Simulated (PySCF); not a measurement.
Precursor series Zr Cl-OH. Gas-phase values, no solvent. One relaxed conformer stands for each flexible species; it need not be the lowest.

These are TPSSh-D3(BJ)/def2-TZVP // PBE-D3(BJ)/def2-SVP run with PySCF values and carry that method's errors. 

```tsv
species	coordination number	LUMO (eV)	charge on the central atom (Mulliken) (e)	HOMO (eV)
0 of 4 Cl replaced by OH ([Zr(Cl)4])	4	___	___	-9.01
1 of 4 Cl replaced by OH	4	-2.49	1.52	___
2 of 4 Cl replaced by OH ([Zr(Cl)2(OH)2])	4	___	1.64	-8.18
3 of 4 Cl replaced by OH ([Zr(Cl)(OH)3])	4	-0.65	1.74	-7.77
4 of 4 Cl replaced by OH ([Zr(OH)4])	4	-0.20	1.85	___
```

Task: Complete the blanks.

Result: 
- 0 of 4 Cl replaced by OH ([Zr(Cl)4]), LUMO (eV): -3.21
- 0 of 4 Cl replaced by OH ([Zr(Cl)4]), charge on the central atom (Mulliken) (e): 1.38
- 1 of 4 Cl replaced by OH, HOMO (eV): -8.58
- 2 of 4 Cl replaced by OH ([Zr(Cl)2(OH)2]), LUMO (eV): -1.76
- 4 of 4 Cl replaced by OH ([Zr(OH)4]), HOMO (eV): -7.51
